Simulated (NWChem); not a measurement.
Species: CH6O2Si2; SMILES O=C([SiH3])O[SiH3]

```xyz
11

O     -1.5202     0.0995     0.0000
C     -0.3473     0.4146     0.0000
Si     0.3202     2.2247     0.0000
O      0.6449    -0.5119     0.0000
Si     0.1969    -2.1736     0.0000
H      1.1511     2.4229     1.2138
H     -0.8363     3.1496     0.0000
H      1.1511     2.4229    -1.2138
H     -0.5632    -2.5183     1.2232
H      1.5078    -2.8627     0.0000
H     -0.5632    -2.5183    -1.2232
```
Atoms are numbered in this order, from 1.

Program: NWChem. Medium grid unless said otherwise, to which SCAN and Minnesota functionals are sensitive. All runs use the structure optimised with B3LYP/6-31G* (spherical d). Total energies of different functionals are on different scales.

```json
[
 {"level": "B3LYP/def2-SVP", "energy (Ha)": "-770.8885", "highest occupied level (eV)": "-7.67", "orbital gap (eV)": "6.59", "dipole (D)": "1.30"},
 {"level": "PBE/def2-SVP", "energy (Ha)": "-770.3288", "highest occupied level (eV)": "-6.40", "orbital gap (eV)": "4.49", "dipole (D)": "1.21"},
 {"level": "PW91/def2-SVP", "energy (Ha)": "-770.7459", "highest occupied level (eV)": "-6.45", "orbital gap (eV)": "4.50", "dipole (D)": "1.22"},
 {"level": "BLYP/def2-SVP", "energy (Ha)": "-770.7900", "highest occupied level (eV)": "-6.23", "orbital gap (eV)": "4.51", "dipole (D)": "1.20"},
 {"level": "RPBE/def2-SVP", "energy (Ha)": "-770.7832", "highest occupied level (eV)": "-6.34", "orbital gap (eV)": "4.51", "dipole (D)": "1.20"},
 {"level": "B97-D/def2-SVP", "energy (Ha)": "-770.7208", "highest occupied level (eV)": "-6.42", "orbital gap (eV)": "4.60", "dipole (D)": "1.24"},
 {"level": "MN15/def2-SVP", "energy (Ha)": "-770.3518", "highest occupied level (eV)": "-8.82", "orbital gap (eV)": "8.51", "dipole (D)": "1.31"},
 {"level": "LDA (Slater exchange, VWN5)/def2-SVP", "energy (Ha)": "-767.0692", "highest occupied level (eV)": "-6.57", "orbital gap (eV)": "4.44", "dipole (D)": "1.24"},
 {"level": "PW6B95/def2-SVP", "energy (Ha)": "-771.5787", "highest occupied level (eV)": "-8.10", "orbital gap (eV)": "7.29", "dipole (D)": "1.32"}
]
```
